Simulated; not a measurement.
**Al(111) with 4 layers of random Al-Nb, 2x2: scattering by chemical disorder**

Aim: the residual resistivity of a random alloy, from Al(111) with 4 layers of random Al-Nb, 2x2 and longer regions.

Program: an electronic-structure code. Level of theory: plane-wave DFT, PBE, PAW files; ballistic transport by layer matching (Landauer), zero bias; PAW set soft_1. Results are calculated unless marked as measured.

## Step 1: Set-up

The cell holds 40 atoms: 32 Al and 8 Nb. Cell: a = 5.725 Å, b = 5.725 Å, c = 23.429 Å, α = 93.5°, β = 86.5°, γ = 120.0°. It derives from Al. Regions: lead, 24 atoms (24 Al); scattering region, 16 atoms (8 Nb and 8 Al). The structure is stacked along c, and the current runs across the ab planes.

## Step 2: With 4 alloy layers

In 4 layers a share of 0.5 of the sites is given to Nb at random. The layers about the cell's end stay perfect and serve as the lead. Disorder leaves little or no symmetry, which makes such runs dear. Energies from -0.05 to 0.05 eV in steps of 0.05 eV are too few for the program's thermal sum, so it prints no conductance; for a metal the transmission near the Fermi level serves, at a fraction of the cost.

input.yaml reads:

```yaml
crystal:
  lattice:
    - [5.7246940741, 0.0, 0.0]
    - [-2.862347037, 4.957730497, 0.0]
    - [1.4311735185, -0.8262884162, 23.3709656917]
  atoms:
    - { symbol: Al, position: [0.9916666667, 0.0083333333, 0.05] }
    - { symbol: Al, position: [0.9916666667, 0.5083333333, 0.05] }
    - { symbol: Al, position: [0.4916666667, 0.0083333333, 0.05] }
    - { symbol: Al, position: [0.4916666667, 0.5083333333, 0.05] }
    - { symbol: Al, position: [0.1416666667, 0.3583333333, 0.15] }
    - { symbol: Al, position: [0.1416666667, 0.8583333333, 0.15] }
    - { symbol: Al, position: [0.6416666667, 0.3583333333, 0.15] }
    - { symbol: Al, position: [0.6416666667, 0.8583333333, 0.15] }
    - { symbol: Al, position: [0.2916666667, 0.2083333333, 0.25] }
    - { symbol: Al, position: [0.2916666667, 0.7083333333, 0.25] }
    - { symbol: Al, position: [0.7916666667, 0.2083333333, 0.25] }
    - { symbol: Al, position: [0.7916666667, 0.7083333333, 0.25] }
    - { symbol: Nb, position: [0.9416666667, 0.0583333333, 0.35] }
    - { symbol: Al, position: [0.9416666667, 0.5583333333, 0.35] }
    - { symbol: Al, position: [0.4416666667, 0.0583333333, 0.35] }
    - { symbol: Al, position: [0.4416666667, 0.5583333333, 0.35] }
    - { symbol: Nb, position: [0.0916666667, 0.4083333333, 0.45] }
    - { symbol: Al, position: [0.0916666667, 0.9083333333, 0.45] }
    - { symbol: Nb, position: [0.5916666667, 0.4083333333, 0.45] }
    - { symbol: Nb, position: [0.5916666667, 0.9083333333, 0.45] }
    - { symbol: Nb, position: [0.2416666667, 0.2583333333, 0.55] }
    - { symbol: Al, position: [0.2416666667, 0.7583333333, 0.55] }
    - { symbol: Al, position: [0.7416666667, 0.2583333333, 0.55] }
    - { symbol: Al, position: [0.7416666667, 0.7583333333, 0.55] }
    - { symbol: Nb, position: [0.8916666667, 0.1083333333, 0.65] }
    - { symbol: Nb, position: [0.8916666667, 0.6083333333, 0.65] }
    - { symbol: Al, position: [0.3916666667, 0.1083333333, 0.65] }
    - { symbol: Nb, position: [0.3916666667, 0.6083333333, 0.65] }
    - { symbol: Al, position: [0.0416666667, 0.4583333333, 0.75] }
    - { symbol: Al, position: [0.0416666667, 0.9583333333, 0.75] }
    - { symbol: Al, position: [0.5416666667, 0.4583333333, 0.75] }
    - { symbol: Al, position: [0.5416666667, 0.9583333333, 0.75] }
    - { symbol: Al, position: [0.1916666667, 0.3083333333, 0.85] }
    - { symbol: Al, position: [0.1916666667, 0.8083333333, 0.85] }
    - { symbol: Al, position: [0.6916666667, 0.3083333333, 0.85] }
    - { symbol: Al, position: [0.6916666667, 0.8083333333, 0.85] }
    - { symbol: Al, position: [0.8416666667, 0.1583333333, 0.95] }
    - { symbol: Al, position: [0.8416666667, 0.6583333333, 0.95] }
    - { symbol: Al, position: [0.3416666667, 0.1583333333, 0.95] }
    - { symbol: Al, position: [0.3416666667, 0.6583333333, 0.95] }
kpoints:
  mp_grid: { grid: [5, 5, 1] }
hamiltonian:
  xc: pbe
  pseudopotentials: { kind: paw, paw: { folder: soft_1 } }
scf:
  occupations: { method: fermi_dirac, width: 0.1 }
output:
  transmission:
    leads: [[0, 4]]
    kmesh: [10, 10]
    e_range: [-0.05, 0.05]
    de: 0.05
  write_potential: true
  write_density: true
  volumetric_format: npy
```

Launch:

```bash
$ dft run input.yaml --threads 4 --pin off --max-ram 15360MiB --backend cpu --events-out ev --progress --plain --runs-dir out
```

Numbers of over 12 decimals in the logs are rounded to 6 here.

Output:

```text
Engine: dft, aarch64-unknown-linux-gnu
Pseudopotentials: kind: paw
Pseudopotential: Al, paw, valence charge 3, recommended cutoff 420 eV (normal), soft_1/Al.paw
Pseudopotential: Nb, paw, valence charge 13, recommended cutoff 420 eV (normal), soft_1/Nb.paw
Functional definition: PBE
  parameter kappa = 0.804
  parameter beta = 0.066725
  exchange = pbe_x(kappa = kappa, mu = beta*pi^2/3)
  correlation = pbe_c(beta = beta)
Crystal: 40 atoms, lattice volume = 663.303 Å³
Basis set: ecut = 420 eV, 13043 PW (Γ)
Bands: 140, of which v1, the nominal top of the filled ones, is band 100 counted from 1 (99 counted from 0)
Symmetry: 1 space group operations
Space group: P1 (ITA 1), of the structure as read, at distance tolerance 8.7e-5 Å
k-points: 13 of 25 (time reversal used)
Non-local potential: Al, projectors of the file, l = 0: 2, l = 1: 2, l = 2: 1
Non-local potential: Nb, projectors of the file, l = 0: 3, l = 1: 2, l = 2: 2, l = 3: 1
PAW form: soft (Blöchl's): semilocal exchange-correlation on the pseudo side does not see the compensation charge
PAW one-centre angular grid: Al, 110 points (default); XC on 64 Gauss nodes
PAW one-centre angular grid: Nb, 590 points (default); XC on 64 Gauss nodes
Initial density: superposition of atomic densities (chi_scale 0.1, normalization cell, long waves kept (reshape's long-wave potential 0.03 eV rms))
Initial wavefunctions: pseudopotential atomic-orbital guess
Functional: x = pbe(κ = 0.804, μ = 0.219515), c = pbe(β = 0.066725)
SCF iter   1: F=—  HF=-53628.801818 eV  |F-HF|=—  |Δ(HF+E_count)|=         —  Δρ=4.68e-2  dr2=2.76e1  ethr=3.10e-3  ⟨swp⟩=6.0  Hψ=7831  notcnv=0  defer=7
preconditioner: auto → Kerker (q_TF=auto, 2.234 Å⁻¹)  [metal: Δε(μ)=0.015 eV  Ē_g=5.782 eV  σ=0.100 eV  W_gap=0.04  n_scr=122 (ndim 8)  ℏωp=16.8 eV  f_vac=0.000  D(μ)=17.13/eV (n_scr^D=94)]
SCF iter   2: F=—  HF=-53624.606957 eV  |F-HF|=—  |Δ(HF+E_count)|=    4.19e0  Δρ=2.67e-2  dr2=1.42e1  ethr=3.10e-3  ⟨swp⟩=3.1  Hψ=3813  notcnv=0  defer=36
SCF iter   3: F=—  HF=-53622.640557 eV  |F-HF|=—  |Δ(HF+E_count)|=    1.97e0  Δρ=5.07e-3  dr2=2.24e0  ethr=3.10e-3  ⟨swp⟩=2.3  Hψ=2935  notcnv=0  defer=36
SCF iter   4: F=—  HF=-53622.554037 eV  |F-HF|=—  |Δ(HF+E_count)|=   8.65e-2  Δρ=1.42e-3  dr2=3.46e-2  ethr=1.12e-3  ⟨swp⟩=1.8  Hψ=2072  notcnv=0  defer=25
SCF iter   5: F=—  HF=-53622.549104 eV  |F-HF|=—  |Δ(HF+E_count)|=   4.93e-3  Δρ=2.43e-4  dr2=1.03e-3  ethr=1.73e-5  ⟨swp⟩=2.7  Hψ=3087  notcnv=0  defer=26
SCF iter   6: F=—  HF=-53622.548949 eV  |F-HF|=—  |Δ(HF+E_count)|=   1.55e-4  Δρ=5.20e-5  dr2=6.77e-5  ethr=5.17e-7  ⟨swp⟩=1.5  Hψ=2098  notcnv=0  defer=26
SCF iter   7: F=—  HF=-53622.549070 eV  |F-HF|=—  |Δ(HF+E_count)|=   1.21e-4  Δρ=1.13e-5  dr2=2.09e-6  ethr=3.38e-8  ⟨swp⟩=1.0  Hψ=1802  notcnv=0  defer=26
SCF iter   8: F=-53622.549070 eV  HF=-53622.549070 eV  |F-HF|=4.49e-8  |Δ(HF+E_count)|=   3.05e-7  Δρ=1.29e-6  dr2=5.12e-8  ethr=5.00e-11  ⟨swp⟩=10.6  Hψ=6687  notcnv=0
SCF 1 converged in 8 iterations: F = -53622.549070 eV  dr2 = 5.12e-8
  greatest PAW one-centre occupation: 0.998 electrons in one spin orbital (limit 2), on the Nb atom at site 16 (counted from 0), in its partial waves of l = 0
transmission: 174 of 1716 steps passed
transmission: 344 of 1716 steps passed
[...]
transmission: 1716 of 1716 steps passed
SCF converged after 8 iterations
Free energy (F): -53622.549070 eV
Harris-Foulkes:  -53622.549070 eV  (|F-HF|=4.49e-8)
Internal energy: -53621.895183 eV  (E = F + TS)
E sigma→0 (E₀):  -53622.222126 eV
Entropy (-TS):   -0.653887 eV (-16.347 meV/atom)
Fermi energy:    10.256551 eV
--- Per-component energies (eV) ---
  E_band       = -808.147485
  E_kinetic    = 3715.866792
  E_local      = -38070.352765  (includes V_loc(G=0)·N_el)
  E_nonlocal   = 1082.642767
  E_hartree    = 18032.088472
  E_xc         = -2536.523855
  E_vxc        = -2544.919467  (∫ρ·V_xc dr)
  E_paw        = -39681.036172  (= ΣΔE_a)
  E_vpaw       = -1055.606311  (= ΣTr[D̂ρ^β])
  E_aug_tail   = 0.000304  (compensation charges beyond the density's cutoff)
  E_ewald      = 3835.419274
  E_smearing   = -0.653887  (= −TS)
  E_closure    = 0.000000  (closes the sum)
  Σ components = -53622.549070   (vs F -53622.549070, Δ=0.00e0)
--- Band table (eV; the first three rows and the last of 13) ---
  k-point 0: bands = [... 96 lower, 9.2763, 9.4929, 9.6575, 9.8906, 9.9892, 10.0581, 10.2600, 10.3123, ... 36 higher]
  k-point 1: bands = [... 96 lower, 9.6207, 9.7699, 9.9007, 9.9441, 10.0101, 10.1016, 10.2069, 10.4622, ... 36 higher]
  k-point 2: bands = [... 96 lower, 10.0170, 10.1234, 10.2123, 10.3569, 10.4143, 10.4580, 10.5108, 10.5822, ... 36 higher]
  k-point 12: bands = [... 96 lower, 9.9382, 10.0730, 10.1324, 10.1951, 10.3207, 10.4176, 10.4400, 10.5901, ... 36 higher]
--- Transmission ---
  basis      : 253 plane waves across, 33 finite elements along
  points     : 52, standing for a mesh of 10 x 10
  energies   : 3 from -0.050000 to 0.050000 eV about the Fermi level, 0.050000 eV apart; the leads are filled to 0.000000 eV, and channels, transmission and decay are at 0.000000 eV
  crystal 0  : Al4, at the sites [0, 4], period 2.3371 Å, over 14.02 Å; its Hamiltonian steps by up to 32.4 meV: too much for a lead, lay more layers or, if its atoms are ordered, name the step of that order
    offset         : up to 0.0000 Å between an atom of the period and one for which it stands
    channels       : 5.590000e0 a spin
    conductance    : none, the energies end too early or step too widely for 300 K: set another output.transmission.e_range or a lower de, or, where they end at an eighth of basis.ecutwfc, a higher one
  junction   : crystal 0 to crystal 0, 0.70 to 21.73 Å
    transmission   : 1.436028e0 a spin
    conductance    : none, the energies end too early or step too widely for 300 K: set another output.transmission.e_range or a lower de, or, where they end at an eighth of basis.ecutwfc, a higher one
```

Elapsed: 6 min, on 4 threads of Arm Neoverse V2, shared host; peak memory 2.3 GiB.

This step gave:

* free energy: -53622.5491 eV
* energy at zero smearing: -53622.2221 eV
* Fermi energy: 10.26 eV
* cell area: 28.38 Å²
* transmission per spin nearest the Fermi level: 1.436
* open channels per spin nearest the Fermi level: 5.59
* step of the lead's potential: 32.4 meV

Per spin. The transmission, zone mean by energy, zero at the Fermi level:

| energy (eV) | transmission, zone mean |
| --- | --- |
| -0.0500 | 1.39 |
| 0.0000 | 1.44 |
| 0.0500 | 1.46 |

Per spin. Table of open channels, zone mean, lead by energy, zero at the Fermi level:

| energy (eV) | open channels, zone mean, lead |
| --- | --- |
| -0.0500 | 5.29 |
| 0.0000 | 5.59 |
| 0.0500 | 5.55 |

Transmission over k1 and k2. At 0.0000 eV from the Fermi level.

Ten even steps from '0' (0.93) to '9' (1.90):
```
4235631130
4325544210
8786457672
7885644729
9838444838
7927446588
8276754687
4012445523
4031136532
0447848744
```
Columns: k1 (b1) from -0.5 to 0.4; rows upwards: k2 (b2) from -0.5 to 0.4.

Open channels over k1 and k2. At 0.0000 eV from the Fermi level.

Values, 10 rows by 10 columns:
```
5.00 6.00 6.00 8.00 6.00 6.00 5.00 3.00 4.00 3.00
4.00 6.00 5.00 7.00 7.00 5.00 6.00 4.00 4.00 4.00
4.00 8.00 7.00 7.00 7.00 7.00 7.00 8.00 4.00 3.00
5.00 6.00 7.00 7.00 6.00 6.00 7.00 7.00 6.00 5.00
4.00 6.00 5.00 7.00 6.00 7.00 6.00 7.00 5.00 6.00
5.00 5.00 6.00 7.00 7.00 6.00 6.00 7.00 7.00 6.00
4.00 3.00 4.00 8.00 7.00 7.00 7.00 7.00 7.00 8.00
4.00 4.00 4.00 4.00 6.00 5.00 7.00 7.00 5.00 6.00
5.00 3.00 4.00 3.00 5.00 6.00 6.00 8.00 6.00 6.00
4.00 5.00 4.00 4.00 5.00 4.00 5.00 4.00 4.00 5.00
```
Columns: k1 (b1) from -0.5 to 0.4; rows upwards: k2 (b2) from -0.5 to 0.4.

Over the solved energies the transmission per spin lies between 1.39 and 1.46, out of 5.48 channels of the lead on average (up to 5.59). The log calls the step of a lead's potential too much.

## Step 3: With 8 alloy layers

In 8 layers a share of 0.5 of the sites is given to Nb at random. A fresh draw is used; the growth of the resistance with length is what counts.

System of this step: Al(111) with 8 layers of random Al-Nb, 2x2. The cell holds 56 atoms: 40 Al and 16 Nb. Cell: a = 5.725 Å, b = 5.725 Å, c = 32.761 Å, α = 87.5°, β = 92.5°, γ = 120.0°. It derives from Al. Regions: lead, 24 atoms (24 Al); scattering region, 32 atoms (16 Al and 16 Nb). The structure is stacked along c, and the current runs across the ab planes.

input.yaml reads:

```yaml
crystal:
  lattice:
    - [5.7246940741, 0.0, 0.0]
    - [-2.862347037, 4.957730497, 0.0]
    - [-1.4311735185, 0.8262884162, 32.7193519684]
  atoms:
    - { symbol: Al, position: [0.005952381, 0.994047619, 0.0357142857] }
    - { symbol: Al, position: [0.005952381, 0.494047619, 0.0357142857] }
    - { symbol: Al, position: [0.505952381, 0.994047619, 0.0357142857] }
    - { symbol: Al, position: [0.505952381, 0.494047619, 0.0357142857] }
    - { symbol: Al, position: [0.1845238095, 0.3154761905, 0.1071428571] }
    - { symbol: Al, position: [0.1845238095, 0.8154761905, 0.1071428571] }
    - { symbol: Al, position: [0.6845238095, 0.3154761905, 0.1071428571] }
    - { symbol: Al, position: [0.6845238095, 0.8154761905, 0.1071428571] }
    - { symbol: Al, position: [0.3630952381, 0.1369047619, 0.1785714286] }
    - { symbol: Al, position: [0.3630952381, 0.6369047619, 0.1785714286] }
    - { symbol: Al, position: [0.8630952381, 0.1369047619, 0.1785714286] }
    - { symbol: Al, position: [0.8630952381, 0.6369047619, 0.1785714286] }
    - { symbol: Al, position: [0.0416666667, 0.9583333333, 0.25] }
    - { symbol: Al, position: [0.0416666667, 0.4583333333, 0.25] }
    - { symbol: Al, position: [0.5416666667, 0.9583333333, 0.25] }
    - { symbol: Nb, position: [0.5416666667, 0.4583333333, 0.25] }
    - { symbol: Nb, position: [0.2202380952, 0.2797619048, 0.3214285714] }
    - { symbol: Al, position: [0.2202380952, 0.7797619048, 0.3214285714] }
    - { symbol: Nb, position: [0.7202380952, 0.2797619048, 0.3214285714] }
    - { symbol: Al, position: [0.7202380952, 0.7797619048, 0.3214285714] }
    - { symbol: Nb, position: [0.3988095238, 0.1011904762, 0.3928571429] }
    - { symbol: Nb, position: [0.3988095238, 0.6011904762, 0.3928571429] }
    - { symbol: Al, position: [0.8988095238, 0.1011904762, 0.3928571429] }
    - { symbol: Nb, position: [0.8988095238, 0.6011904762, 0.3928571429] }
    - { symbol: Al, position: [0.0773809524, 0.9226190476, 0.4642857143] }
    - { symbol: Al, position: [0.0773809524, 0.4226190476, 0.4642857143] }
    - { symbol: Al, position: [0.5773809524, 0.9226190476, 0.4642857143] }
    - { symbol: Nb, position: [0.5773809524, 0.4226190476, 0.4642857143] }
    - { symbol: Nb, position: [0.255952381, 0.244047619, 0.5357142857] }
    - { symbol: Nb, position: [0.255952381, 0.744047619, 0.5357142857] }
    - { symbol: Nb, position: [0.755952381, 0.244047619, 0.5357142857] }
    - { symbol: Nb, position: [0.755952381, 0.744047619, 0.5357142857] }
    - { symbol: Al, position: [0.4345238095, 0.0654761905, 0.6071428571] }
    - { symbol: Al, position: [0.4345238095, 0.5654761905, 0.6071428571] }
    - { symbol: Nb, position: [0.9345238095, 0.0654761905, 0.6071428571] }
    - { symbol: Nb, position: [0.9345238095, 0.5654761905, 0.6071428571] }
    - { symbol: Nb, position: [0.1130952381, 0.8869047619, 0.6785714286] }
    - { symbol: Al, position: [0.1130952381, 0.3869047619, 0.6785714286] }
    - { symbol: Al, position: [0.6130952381, 0.8869047619, 0.6785714286] }
    - { symbol: Al, position: [0.6130952381, 0.3869047619, 0.6785714286] }
    - { symbol: Al, position: [0.2916666667, 0.2083333333, 0.75] }
    - { symbol: Al, position: [0.2916666667, 0.7083333333, 0.75] }
    - { symbol: Nb, position: [0.7916666667, 0.2083333333, 0.75] }
    - { symbol: Nb, position: [0.7916666667, 0.7083333333, 0.75] }
    - { symbol: Al, position: [0.4702380952, 0.0297619048, 0.8214285714] }
    - { symbol: Al, position: [0.4702380952, 0.5297619048, 0.8214285714] }
    - { symbol: Al, position: [0.9702380952, 0.0297619048, 0.8214285714] }
    - { symbol: Al, position: [0.9702380952, 0.5297619048, 0.8214285714] }
    - { symbol: Al, position: [0.1488095238, 0.8511904762, 0.8928571429] }
    - { symbol: Al, position: [0.1488095238, 0.3511904762, 0.8928571429] }
    - { symbol: Al, position: [0.6488095238, 0.8511904762, 0.8928571429] }
    - { symbol: Al, position: [0.6488095238, 0.3511904762, 0.8928571429] }
    - { symbol: Al, position: [0.3273809524, 0.1726190476, 0.9642857143] }
    - { symbol: Al, position: [0.3273809524, 0.6726190476, 0.9642857143] }
    - { symbol: Al, position: [0.8273809524, 0.1726190476, 0.9642857143] }
    - { symbol: Al, position: [0.8273809524, 0.6726190476, 0.9642857143] }
kpoints:
  mp_grid: { grid: [5, 5, 1] }
hamiltonian:
  xc: pbe
  pseudopotentials: { kind: paw, paw: { folder: soft_1 } }
scf:
  occupations: { method: fermi_dirac, width: 0.1 }
output:
  transmission:
    leads: [[0, 4]]
    kmesh: [10, 10]
    e_range: [-0.05, 0.05]
    de: 0.05
  write_potential: true
  write_density: true
  volumetric_format: npy
```

Output:

```text
[...]
Crystal: 56 atoms, lattice volume = 928.624 Å³
Basis set: ecut = 420 eV, 18271 PW (Γ)
Bands: 220, of which v1, the nominal top of the filled ones, is band 164 counted from 1 (163 counted from 0)
Symmetry: 1 space group operations
[...]
k-points: 13 of 25 (time reversal used)
[...]
SCF iter   1: F=—  HF=-94353.182373 eV  |F-HF|=—  |Δ(HF+E_count)|=         —  Δρ=5.22e-2  dr2=7.78e1  ethr=3.10e-3  ⟨swp⟩=6.0  Hψ=12241  notcnv=0  defer=2
[...]
SCF iter   9: F=-94342.442916 eV  HF=-94342.442916 eV  |F-HF|=4.34e-9  |Δ(HF+E_count)|=   1.22e-8  Δρ=2.65e-7  dr2=4.61e-9  ethr=3.05e-11  ⟨swp⟩=2.0  Hψ=5046  notcnv=0
SCF 1 converged in 9 iterations: F = -94342.442916 eV  dr2 = 4.61e-9
[...]
transmission: 255 of 2548 steps passed
transmission: 513 of 2548 steps passed
[...]
transmission: 2548 of 2548 steps passed
SCF converged after 9 iterations
Free energy (F): -94342.442916 eV
[...]
Internal energy: -94341.415236 eV  (E = F + TS)
E sigma→0 (E₀):  -94341.929076 eV
Entropy (-TS):   -1.027680 eV (-18.351 meV/atom)
Fermi energy:    11.252433 eV
[...]
--- Band table (eV; the first three rows and the last of 13) ---
  k-point 0: bands = [... 160 lower, 10.8615, 10.9863, 11.0290, 11.1130, 11.1582, 11.2513, 11.3034, 11.3930, ... 52 higher]
  k-point 1: bands = [... 160 lower, 10.9293, 10.9714, 11.0657, 11.0963, 11.1484, 11.2093, 11.3319, 11.3715, ... 52 higher]
  k-point 2: bands = [... 160 lower, 11.0878, 11.1542, 11.2515, 11.2999, 11.3651, 11.4088, 11.4421, 11.4771, ... 52 higher]
  k-point 12: bands = [... 160 lower, 10.9875, 11.0369, 11.1668, 11.2297, 11.2964, 11.3021, 11.3761, 11.4312, ... 52 higher]
--- Transmission ---
  basis      : 253 plane waves across, 49 finite elements along
  points     : 52, standing for a mesh of 10 x 10
[...]
channels       : 5.590000e0 a spin
[...]
junction   : crystal 0 to crystal 0, 0.70 to 31.08 Å
    transmission   : 9.990980e-1 a spin
[...]
```

The job ended after 10 min (4 threads; peak memory 4.6 GiB).

This step gave:

```
free energy                                   : -94342.4429 eV
energy at zero smearing                       : -94341.9291 eV
Fermi energy                                  : 11.25 eV
transmission per spin nearest the Fermi level : 0.9991
step of the lead's potential                  : 37.9 meV
```

Per spin. Transmission, zone mean against energy, zero at the Fermi level:

| energy (eV) | transmission, zone mean |
| --- | --- |
| -0.0500 | 1.04 |
| 0.0000 | 0.999 |
| 0.0500 | 0.993 |

Over the solved energies the transmission per spin lies between 0.993 and 1.04, out of 5.49 channels of the lead on average (up to 5.59). The log calls the step of a lead's potential too much.

(Continued in part 2 of 2.)

[Logs are printed without paths, hosts, clocks, repeated set-up lines and the standing remarks that a program may print on its own settings, such as how far it seeks lower states.]

[Hosts, paths, dates, database ids (printed as entryN), source tags and the programs' standing remarks are cut or masked in the printed files.]
